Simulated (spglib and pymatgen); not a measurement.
Consider the following.

```yaml
crystal:
  lattice:
    - [5.14025, -2.94354, 0.00000]
    - [5.14025, 2.94354, 0.00000]
    - [-3.51520, 0.00000, 4.94789]
  atoms:
    - { symbol: Li, position: [0.12980, 0.12980, 0.40500] }
    - { symbol: Li, position: [0.87020, 0.87020, 0.59500] }
    - { symbol: Ni, position: [0.50000, 0.00000, 0.00000] }
    - { symbol: Ni, position: [0.00000, 0.50000, 0.00000] }
    - { symbol: Ni, position: [0.50000, 0.50000, 0.00000] }
    - { symbol: Te, position: [0.50000, 0.50000, 0.50000] }
    - { symbol: O, position: [0.25955, 0.25955, 0.81210] }
    - { symbol: O, position: [0.74045, 0.74045, 0.18790] }
    - { symbol: O, position: [0.71710, 0.25750, 0.25220] }
    - { symbol: O, position: [0.28290, 0.74250, 0.74780] }
    - { symbol: O, position: [0.74250, 0.28290, 0.74780] }
    - { symbol: O, position: [0.25750, 0.71710, 0.25220] }
    - { symbol: O, position: [0.26730, 0.26730, 0.26860] }
    - { symbol: O, position: [0.73270, 0.73270, 0.73140] }
```

Problem. What is the symmetry of this crystal? Give space group, standard cell and sites.

Solution. Monoclinic, point group 2/m, Pearson symbol mS28; the primitive cell holds 14 atoms. Sites, in one of the equivalent choices of origin:

Space group C2/m (No. 12); a = 10.2805 Å, b = 5.8871 Å, c = 6.0695 Å, α = γ = 90.00°, β = 125.39°

```csv
atom,site,symmetry,x,y,z
Li,4i,m,0.1298,0.0000,0.4050
Ni,4e,-1,0.2500,0.2500,0.0000
Ni,2b,2/m,0.0000,0.5000,0.0000
Te,2d,2/m,0.0000,0.5000,0.5000
O,4i,m,0.2405,0.5000,0.1879
O,8j,1,0.4873,0.2298,0.2522
O,4i,m,0.2673,0.0000,0.2686
```

Coordinates from mp-1280510 of the Materials Project (computed, not measured). (spglib and pymatgen; tolerance 0.01 Å.)
